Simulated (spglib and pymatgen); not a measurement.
Space group P2₁2₁2₁ (No. 19); a = 6.8818 Å, b = 7.2703 Å, c = 18.5718 Å, α = 90.00°, β = 90.00°, γ = 90.00°

```csv
atom,site,symmetry,x,y,z
Cs,4a,1,0.1132,0.5777,0.0174
Cs,4a,1,0.4246,0.2567,0.1634
S,4a,1,0.0895,0.0755,0.0273
S,4a,1,0.0342,0.2364,0.6540
S,4a,1,0.0692,0.6202,0.3817
S,4a,1,0.0666,0.3961,0.3122
S,4a,1,0.2488,0.1899,0.3510
```

The cell is strained by +2 % along [100]; perpendicular directions and fractional coordinates are kept.

Question: Give the symmetry of the changed crystal and its independent sites.

Answer: Orthorhombic, point group 222 (order 4, from 4), Pearson symbol oP28. (No energy is implied.) Sites in one of the equivalent settings:

Space group P2₁2₁2₁ (No. 19); a = 7.0194 Å, b = 7.2703 Å, c = 18.5718 Å, α = 90.00°, β = 90.00°, γ = 90.00°

| atom | site | symmetry | x | y | z |
|---|---|---|---|---|---|
| Cs | 4a | 1 | 0.1132 | 0.5777 | 0.0174 |
| Cs | 4a | 1 | 0.4246 | 0.2567 | 0.1634 |
| S | 4a | 1 | 0.0895 | 0.0755 | 0.0273 |
| S | 4a | 1 | 0.0342 | 0.2364 | 0.6540 |
| S | 4a | 1 | 0.0691 | 0.6202 | 0.3817 |
| S | 4a | 1 | 0.0666 | 0.3961 | 0.3122 |
| S | 4a | 1 | 0.2487 | 0.1899 | 0.3510 |

Coordinates from mp-1193140 of the Materials Project (computed, not measured). By spglib and pymatgen, symprec 0.01 Å.
